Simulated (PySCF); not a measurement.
Gas-phase reaction: 2 TaF5 + 5 Cl2 = 2 TaCl5 + 5 F2

Computed with PySCF and rigid-rotor harmonic-oscillator thermochemistry at 1 bar. † marks an energy on the PBE0/def2-TZVP geometry and frequencies. All species are closed-shell singlets. Ta: scalar-relativistic def2 core potential, no spin-orbit coupling. The harmonic model lacks anharmonicity and excited electronic states, which grow with temperature; levels with a mode under 35 cm⁻¹ are left out. Soft modes under 120 cm⁻¹ make the harmonic entropy rough for TaF5, TaCl5.

ΔH° and ΔS° at 298 K: BLYP/def2-TZVP† 2074 kJ, 7 J/K; HF/def2-TZVP† 2294 kJ, 7 J/K; M06-2X/def2-TZVP† 2128 kJ, 7 J/K.

### Question
With the heat capacities included, give log10 K (1 bar) at 500, 1000, 1200, 1400, 2000 K from BLYP/def2-TZVP†, HF/def2-TZVP†, M06-2X/def2-TZVP†.

### Answer
```tsv
T (K)	BLYP/def2-TZVP†	HF/def2-TZVP†	M06-2X/def2-TZVP†
500	-216.2	-239.2	-221.9
1000	-107.8	-119.3	-110.6
1200	-89.7	-99.3	-92.1
1400	-76.8	-85.0	-78.8
2000	-53.6	-59.3	-55.0
```
